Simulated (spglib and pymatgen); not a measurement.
```cif
data_Li6O72P18Ti12
_chemical_formula_sum 'Li6 Ti12 P18 O72'
_space_group_name_H-M_alt 'R-3c :H'
_space_group_IT_number 167
_space_group_name_Hall '-R 3 2"c'
_cell_length_a 8.62273
_cell_length_b 8.62273
_cell_length_c 21.08164
_cell_angle_alpha 90.000
_cell_angle_beta 90.000
_cell_angle_gamma 120.000
loop_
_atom_site_label
_atom_site_type_symbol
_atom_site_symmetry_multiplicity
_atom_site_Wyckoff_symbol
_atom_site_fract_x
_atom_site_fract_y
_atom_site_fract_z
_atom_site_occupancy
Li1 Li 6 b 0.00000 0.00000 0.00000 1
Ti1 Ti 12 c 0.00000 0.00000 0.14145 1
P1 P 18 e 0.29053 0.29053 0.25000 1
O1 O 36 f 0.18561 0.18827 0.19027 1
O2 O 36 f 0.18846 0.02387 0.08042 1
```

Q: Do the factor-group analysis of the Γ-point phonons.

A: Point group -3m, 36 atoms in the primitive cell, 108 modes. Γ = 8A1g + 9A2g + 17Eg + 9A1u + 10A2u + 19Eu. Acoustic: A2u + Eu. IR active: 9A2u + 18Eu. Raman active: 8A1g + 17Eg. Silent: 9A2g + 9A1u. (Labels as in phonopy's character tables, standard setting.)

Q: Which tensor components does the point group allow?

A: 
- Point group = -3m
- Centre of inversion = yes
- Chiral (Sohncke) group = no
- Spontaneous polarisation = forbidden
- Dielectric tensor = 2 independent; non-zero ε11, ε22, ε33
- Piezoelectric tensor = all zero
- Elastic tensor = 6 independent; non-zero C11, C12, C13, C14, C22, C23, C24, C33, C44, C55, C56, C66

(Cartesian frame: a along x, b in the xy plane; Voigt indices.)

The structure is the DFT-relaxed one (GGA, GGA+U or r2SCAN) of Materials Project entry mp-18640. Analysis: spglib and pymatgen, 0.01 Å.
